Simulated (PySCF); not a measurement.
Gas-phase reaction: ZnH2 + 2 F + N ⇌ ZnF2 + NH2

Computed with PySCF and rigid-rotor harmonic-oscillator thermochemistry at 1 bar. † marks an energy on the PBE0/def2-TZVP geometry and frequencies; other levels use their own. MP2 and CCSD(T) freeze the core. 6-31G* has spherical d functions here. Open shells (unrestricted): F (multiplicity 2, electronic degeneracy 6), N (multiplicity 4), NH2 (multiplicity 2); the rest are closed-shell singlets. Spin-orbit splitting is ignored; it lowers the true energy and changes the entropy of F. B3LYP is the form with VWN-RPA correlation. Zn: all electrons, no relativistic terms. ZnH2: computed as isolated molecules; such fragments, hydroxides, amides, oligomers or adducts are transient or little studied in the gas. MP2 isn't extrapolated to the basis-set limit; its ΔH°(298 K) is -1039.2 kJ in def2-SVP and -1110.2 kJ in def2-TZVPP. CCSD(T) isn't extrapolated to the basis-set limit; its ΔH°(298 K) is -976.4 kJ in def2-SVP and -1043.1 kJ in def2-TZVPP. The harmonic model lacks anharmonicity and excited electronic states, which grow with temperature; levels with a mode under 35 cm⁻¹ are left out.

| level | ΔE electronic, kJ | ΔH°(298 K), kJ | ΔS°(298 K), J/K | ΔG°(600 K), kJ |
|---|---|---|---|---|
| B3LYP/6-31G* | -1149 | -1123 | -228 | -984 |
| B3LYP/def2-TZVP† | -1106 | -1082 | -227 | -944 |
| CCSD(T)/def2-SVP† | -1001 | -976 | -227 | -838 |
| CCSD(T)/def2-TZVPP† | -1068 | -1043 | -227 | -905 |
| M06-2X/def2-TZVP† | -1118 | -1093 | -227 | -955 |
| MP2/def2-TZVPP† | -1135 | -1110 | -227 | -972 |
| PBE0/def2-SVP† | -1082 | -1058 | -227 | -920 |
| r2SCAN/def2-TZVP† | -1113 | -1089 | -227 | -951 |
| ωB97M-V/def2-TZVP† | -1105 | -1080 | -227 | -942 |
ΔH° is lowest at B3LYP/6-31G* and highest at CCSD(T)/def2-SVP†. No reference value is set beside these.
